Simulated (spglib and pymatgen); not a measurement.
TePbF$_{6}$ structure problem

Input:

```
CELL_PARAMETERS angstrom
      4.58402     0.00000     0.00000
      0.00000    12.77687     0.00000
     -1.66581     0.00000     8.22291
ATOMIC_POSITIONS crystal
  Te 0.93810 0.77470 0.03350
  Te 0.06190 0.22530 0.96650
  Te 0.06190 0.27470 0.46650
  Te 0.93810 0.72530 0.53350
  Pb 0.35240 0.50510 0.19910
  Pb 0.64760 0.49490 0.80090
  Pb 0.64760 0.00510 0.30090
  Pb 0.35240 0.99490 0.69910
  F  0.11660 0.67180 0.36490
  F  0.88340 0.32820 0.63510
  F  0.88340 0.17180 0.13510
  F  0.11660 0.82820 0.86490
  F  0.74290 0.81060 0.33470
  F  0.25710 0.18940 0.66530
  F  0.25710 0.31060 0.16530
  F  0.74290 0.68940 0.83470
  F  0.21720 0.46640 0.91560
  F  0.78280 0.53360 0.08440
  F  0.78280 0.96640 0.58440
  F  0.21720 0.03360 0.41560
  F  0.32200 0.39680 0.53570
  F  0.67800 0.60320 0.46430
  F  0.67800 0.89680 0.96430
  F  0.32200 0.10320 0.03570
  F  0.19470 0.88040 0.16040
  F  0.80530 0.11960 0.83960
  F  0.80530 0.38040 0.33960
  F  0.19470 0.61960 0.66040
  F  0.30270 0.68260 0.05790
  F  0.69730 0.31740 0.94210
  F  0.69730 0.18260 0.44210
  F  0.30270 0.81740 0.55790
```

Determine the space group and list the independent atoms.

Monoclinic, point group 2/m, Pearson symbol mP32; the primitive cell holds 32 atoms. Sites, in one of the equivalent choices of origin:

Space group P2₁/c (No. 14); a = 4.584 Å, b = 12.777 Å, c = 8.390 Å, α = 90.00°, β = 101.45°, γ = 90.00°

| atom | site | symmetry | x | y | z |
|---|---|---|---|---|---|
| Te | 4e | 1 | 0.0619 | 0.2747 | 0.4665 |
| Pb | 4e | 1 | 0.6476 | 0.0051 | 0.3009 |
| F | 4e | 1 | 0.1166 | 0.6718 | 0.3649 |
| F | 4e | 1 | 0.2571 | 0.3106 | 0.1653 |
| F | 4e | 1 | 0.2172 | 0.0336 | 0.4156 |
| F | 4e | 1 | 0.3220 | 0.1032 | 0.0357 |
| F | 4e | 1 | 0.1947 | 0.8804 | 0.1604 |
| F | 4e | 1 | 0.3027 | 0.6826 | 0.0579 |

Structure: Materials Project mp-29178, relaxed with DFT. By spglib and pymatgen, symprec 0.01 Å.
